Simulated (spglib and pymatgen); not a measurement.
```cif
data_Gd4Mn8O20
_chemical_formula_sum 'Gd4 Mn8 O20'
_space_group_name_H-M_alt 'Pbam'
_space_group_IT_number 55
_space_group_name_Hall '-P 2 2ab'
_cell_length_a 7.33027
_cell_length_b 8.54541
_cell_length_c 5.69781
_cell_angle_alpha 90.000
_cell_angle_beta 90.000
_cell_angle_gamma 90.000
loop_
_atom_site_label
_atom_site_type_symbol
_atom_site_symmetry_multiplicity
_atom_site_Wyckoff_symbol
_atom_site_fract_x
_atom_site_fract_y
_atom_site_fract_z
_atom_site_occupancy
Gd1 Gd 4 g 0.13868 0.17199 0.00000 1
Mn1 Mn 4 f 0.00000 0.50000 0.25544 1
Mn2 Mn 4 h 0.41120 0.35008 0.50000 1
O1 O 4 g 0.16131 0.44587 0.00000 1
O2 O 4 e 0.00000 0.00000 0.27445 1
O3 O 4 h 0.15344 0.43542 0.50000 1
O4 O 8 i 0.39721 0.20619 0.24687 1
```

Task: Which lines does a powder of this crystal give with Cu Kα radiation (λ = 1.54184 Å)?

Result: Simulated powder pattern, Cu Kα, λ = 1.54184 Å (kinematic, ideal powder, no thermal factors, no anomalous dispersion; the 30 strongest lines at most, above 1 %, up to 2θ = 90°):

```json
[
 {"2θ (°)": "15.55", "d (Å)": "5.698", "I/Imax (%)": "35", "hkl": "(001)"},
 {"2θ (°)": "24.11", "d (Å)": "3.691", "I/Imax (%)": "11", "hkl": "(120)"},
 {"2θ (°)": "24.28", "d (Å)": "3.665", "I/Imax (%)": "7.5", "hkl": "(200)"},
 {"2θ (°)": "26.07", "d (Å)": "3.418", "I/Imax (%)": "13", "hkl": "(021)"},
 {"2θ (°)": "26.46", "d (Å)": "3.368", "I/Imax (%)": "12", "hkl": "(210)"},
 {"2θ (°)": "28.82", "d (Å)": "3.098", "I/Imax (%)": "65", "hkl": "(121)"},
 {"2θ (°)": "28.97", "d (Å)": "3.082", "I/Imax (%)": "6.4", "hkl": "(201)"},
 {"2θ (°)": "30.84", "d (Å)": "2.900", "I/Imax (%)": "100", "hkl": "(211)"},
 {"2θ (°)": "31.40", "d (Å)": "2.849", "I/Imax (%)": "15", "hkl": "(002)"},
 {"2θ (°)": "33.76", "d (Å)": "2.655", "I/Imax (%)": "39", "hkl": "(130)"},
 {"2θ (°)": "35.40", "d (Å)": "2.536", "I/Imax (%)": "25", "hkl": "(112)"},
 {"2θ (°)": "37.96", "d (Å)": "2.370", "I/Imax (%)": "14", "hkl": "(022)"},
 {"2θ (°)": "40.09", "d (Å)": "2.249", "I/Imax (%)": "7.4", "hkl": "(202)+(230)"},
 {"2θ (°)": "41.51", "d (Å)": "2.175", "I/Imax (%)": "27", "hkl": "(212)"},
 {"2θ (°)": "44.16", "d (Å)": "2.051", "I/Imax (%)": "11", "hkl": "(140)"},
 {"2θ (°)": "45.64", "d (Å)": "1.988", "I/Imax (%)": "16", "hkl": "(321)"},
 {"2θ (°)": "46.77", "d (Å)": "1.942", "I/Imax (%)": "17", "hkl": "(132)"},
 {"2θ (°)": "47.09", "d (Å)": "1.930", "I/Imax (%)": "17", "hkl": "(141)"},
 {"2θ (°)": "51.84", "d (Å)": "1.764", "I/Imax (%)": "13", "hkl": "(331)"},
 {"2θ (°)": "53.62", "d (Å)": "1.709", "I/Imax (%)": "11", "hkl": "(042)+(411)"},
 {"2θ (°)": "54.32", "d (Å)": "1.689", "I/Imax (%)": "11", "hkl": "(123)"},
 {"2θ (°)": "54.48", "d (Å)": "1.684", "I/Imax (%)": "9.1", "hkl": "(420)"},
 {"2θ (°)": "55.18", "d (Å)": "1.665", "I/Imax (%)": "6.6", "hkl": "(142)+(150)"},
 {"2θ (°)": "55.55", "d (Å)": "1.654", "I/Imax (%)": "19", "hkl": "(213)"},
 {"2θ (°)": "59.47", "d (Å)": "1.554", "I/Imax (%)": "20", "hkl": "(332)"},
 {"2θ (°)": "60.03", "d (Å)": "1.541", "I/Imax (%)": "14", "hkl": "(402)+(430)"},
 {"2θ (°)": "62.10", "d (Å)": "1.495", "I/Imax (%)": "12", "hkl": "(251)"},
 {"2θ (°)": "64.88", "d (Å)": "1.437", "I/Imax (%)": "6.3", "hkl": "(152)"},
 {"2θ (°)": "65.53", "d (Å)": "1.424", "I/Imax (%)": "9.7", "hkl": "(004)"},
 {"2θ (°)": "75.78", "d (Å)": "1.255", "I/Imax (%)": "7.5", "hkl": "(134)"}
]
```

The structure is the DFT-relaxed one (GGA, GGA+U or r2SCAN) of Materials Project entry mp-703682. By spglib and pymatgen, symprec 0.01 Å.
